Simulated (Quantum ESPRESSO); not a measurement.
Input and output of a self-consistent single point for ZrC (Fm-3m, 2 atoms in the cell) (Quantum ESPRESSO)

Method of the run: PBE, SSSP 1.1.2 efficiency (PBE) pseudopotentials (plane waves; Quantum ESPRESSO).

This input was run:

```fortran
&control
    calculation = 'scf',
    prefix = 'ZrC',
    outdir = './work',
    pseudo_dir = './',
    tprnfor = .true.,
    tstress = .true.,
/
&system
    ibrav = 0,
    nat = 2,
    ntyp = 2,
    ecutwfc = 45,
    ecutrho = 360,
    occupations = 'smearing',
    smearing = 'marzari-vanderbilt',
    degauss = 0.019992,
/
&electrons
    conv_thr = 1.0d-10,
/
ATOMIC_SPECIES
Zr    91.2240  Zr_pbe_v1.uspp.F.UPF
C     12.0110  C.pbe-n-kjpaw_psl.1.0.0.UPF
CELL_PARAMETERS angstrom
   0.000000000     2.410162000     2.410162000
   2.410162000     0.000000000     2.410162000
   2.410162000     2.410162000     0.000000000
ATOMIC_POSITIONS crystal
Zr    0.000000000    0.000000000    0.000000000
C     0.500000000    0.500000000    0.500000000
K_POINTS automatic
16 16 16  0 0 0
```

Output (repeated stretches shortened):

```
     file C.pbe-n-kjpaw_psl.1.0.0.UPF: wavefunction(s)  2S 2P renormalized
     Message from routine setup:
     using ibrav=0 with symmetry is DISCOURAGED, use correct ibrav instead
     G-vector sticks info
     --------------------
     sticks:   dense  smooth     PW     G-vecs:    dense   smooth      PW
     Sum        1039     511    163                22075     7727    1411

     bravais-lattice index     =            0
     lattice parameter (alat)  =       6.4411  a.u.
     unit-cell volume          =     188.9580 (a.u.)^3
     number of atoms/cell      =            2
     number of atomic types    =            2
     number of electrons       =        16.00
     number of Kohn-Sham states=           12
     kinetic-energy cutoff     =      45.0000  Ry
     charge density cutoff     =     360.0000  Ry
     scf convergence threshold =      1.0E-10
     mixing beta               =       0.7000
     number of iterations used =            8  plain     mixing
     Exchange-correlation= SLA  PW   PBX  PBC
                           (   1   4   3   4   0   0   0)

     crystal axes: (cart. coord. in units of alat)
               a(1) = (   0.000000   0.707107   0.707107 )
               a(2) = (   0.707107   0.000000   0.707107 )
               a(3) = (   0.707107   0.707107   0.000000 )

     reciprocal axes: (cart. coord. in units 2 pi/alat)
               b(1) = ( -0.707107  0.707107  0.707107 )
               b(2) = (  0.707107 -0.707107  0.707107 )
               b(3) = (  0.707107  0.707107 -0.707107 )

     ./Zr_pbe_v1.uspp.F.UPF
     Pseudo is Ultrasoft + core correction, Zval = 12.0
     Using radial grid of  887 points,  6 beta functions with:
     Q(r) pseudized with  6 coefficients,  rinner =    1.200   1.200   1.200
                                                       1.200   1.200

     ./C.pbe-n-kjpaw_psl.1.0.0.UPF
     Pseudo is Projector augmented-wave + core cor, Zval =  4.0
     Shape of augmentation charge: PSQ
     Using radial grid of 1073 points,  4 beta functions with:
     Q(r) pseudized with 0 coefficients

     atomic species   valence    mass     pseudopotential
     Zr               12.00    91.22400     Zr( 1.00)
     C                 4.00    12.01100     C ( 1.00)

     48 Sym. Ops., with inversion, found

   Cartesian axes

     site n.     atom                  positions (alat units)
         1        Zr     tau(   1) = (   0.0000000   0.0000000   0.0000000  )
         2        C      tau(   2) = (   0.7071068   0.7071068   0.7071068  )

     number of k points=   145  Marzari-Vanderbilt smearing, width (Ry)=  0.0200

     Number of k-points >= 100: set verbosity='high' to print them.

     Dense  grid:    22075 G-vectors     FFT dimensions: (  40,  40,  40)

     Smooth grid:     7727 G-vectors     FFT dimensions: (  27,  27,  27)

     Initial potential from superposition of free atoms

     starting charge      15.9978, renormalised to      16.0000

     negative rho (up, down):  6.053E-02 0.000E+00

     Self-consistent Calculation

     iteration #  1     ecut=    45.00 Ry     beta= 0.70
     Davidson diagonalization with overlap
     ethr =  1.00E-02,  avg # of iterations =  2.1

     negative rho (up, down):  6.249E-02 0.000E+00

     total energy              =    -117.36686402 Ry
     estimated scf accuracy    <       0.64368801 Ry

     iteration #  2     ecut=    45.00 Ry     beta= 0.70
     Davidson diagonalization with overlap
     ethr =  4.02E-03,  avg # of iterations =  3.3

     negative rho (up, down):  6.231E-02 0.000E+00

     total energy              =    -117.47199470 Ry
     estimated scf accuracy    <       1.55535354 Ry

     iteration #  3     ecut=    45.00 Ry     beta= 0.70
     Davidson diagonalization with overlap
     ethr =  4.02E-03,  avg # of iterations =  2.5

     negative rho (up, down):  6.243E-02 0.000E+00

     total energy              =    -117.71406404 Ry
     estimated scf accuracy    <       0.01026123 Ry

   [... 9 blocks of this kind left out ...]

     iteration # 13     ecut=    45.00 Ry     beta= 0.70
     Davidson diagonalization with overlap
     ethr =  1.07E-10,  avg # of iterations =  2.0

     negative rho (up, down):  6.315E-02 0.000E+00

     total energy              =    -117.71688094 Ry
     estimated scf accuracy    <          5.4E-10 Ry

     iteration # 14     ecut=    45.00 Ry     beta= 0.70
     Davidson diagonalization with overlap
     ethr =  3.35E-12,  avg # of iterations =  3.2

     negative rho (up, down):  6.315E-02 0.000E+00

     End of self-consistent calculation

     Number of k-points >= 100: set verbosity='high' to print the bands.

     the Fermi energy is    13.7618 ev

!    total energy              =    -117.71688094 Ry
     estimated scf accuracy    <          7.5E-12 Ry
     smearing contrib. (-TS)   =       0.00012485 Ry
     internal energy E=F+TS    =    -117.71700579 Ry

     The total energy is F=E-TS. E is the sum of the following terms:
     one-electron contribution =     -10.45155515 Ry
     hartree contribution      =      13.23452541 Ry
     xc contribution           =     -22.31111296 Ry
     ewald contribution        =     -92.01710457 Ry
     one-center paw contrib.   =      -6.17175850 Ry

     convergence has been achieved in  14 iterations

     negative rho (up, down):  6.315E-02 0.000E+00

     Forces acting on atoms (cartesian axes, Ry/au):

     atom    1 type  1   force =     0.00000000    0.00000000    0.00000000
     atom    2 type  2   force =     0.00000000    0.00000000    0.00000000

     Total force =     0.000000     Total SCF correction =     0.000000

     negative rho (up, down):  6.315E-02 0.000E+00
          total   stress  (Ry/bohr**3)                   (kbar)     P=     -136.30
  -0.00092652  -0.00000000  -0.00000000         -136.30       -0.00       -0.00
  -0.00000000  -0.00092652  -0.00000000           -0.00     -136.30       -0.00
  -0.00000000  -0.00000000  -0.00092652           -0.00       -0.00     -136.30

   JOB DONE.
```

The run converged in 14 iterations.

The starting cell comes from a database of computed structures (which also holds hypothetical and non-ambient phases and stackings), without a prior relaxation at this level. Its lattice was rescaled by a random factor within 2.5 % of one. With a pressure of about -14 GPa the cell is away from its equilibrium volume at this level.

Cost on one core of a shared machine: roughly 60 s.
